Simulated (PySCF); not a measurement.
# Exercise with solution: chemical shift, span and skew from a shielding tensor

C3H7BO2, SMILES COB1CCO1. Atoms are numbered in the order given.

```xyz
13

C      2.3752     0.0125    -0.1380
O      1.2404     0.0925     0.6974
B     -0.0130     0.0241     0.2169
C     -0.7617    -0.1422    -1.1831
C     -1.9704    -0.0481    -0.2244
O     -1.1558     0.0965     0.9765
H      3.0012    -0.8402     0.1712
H      2.1007    -0.1170    -1.1986
H      2.9730     0.9329    -0.0380
H     -0.6562    -1.1025    -1.7087
H     -0.6766     0.6794    -1.9094
H     -2.6166     0.8340    -0.3601
H     -2.5961    -0.9528    -0.1588
```
Charge 0, spin multiplicity 1.

Geometry optimised at B3LYP-D3(BJ)/def2-SVP. This is a generated structure with no PubChem entry under its InChIKey; it may be hypothetical. One conformer was computed; it need not be the lowest.

GIAO shieldings from PBE/pcSseg-1 (PySCF), non-relativistic, no solvent. The symmetric part of the tensor of C4 has the principal values 154.0, 160.8, 184.1 ppm. The same nucleus in TMS has σ = 182.0 ppm at this level (PySCF, at its B3LYP-D3(BJ)/def2-TZVP geometry).

Q: Work out the isotropic shielding, the ¹³C shift against TMS, the span and the skew.

A: 
σ(iso) = (σ11 + σ22 + σ33)/3 = 166.3 ppm. δ = σ(ref) − σ(iso) = 182.0 − (166.3) = 15.7 ppm.
Span Ω = σ33 − σ11 = 30.1 ppm. Skew κ = 3(σ(iso) − σ22)/Ω = 0.55. Tumbling in solution averages the tensor to δ; in a static solid the shielding alone would spread this spin-1/2 line over Ω.
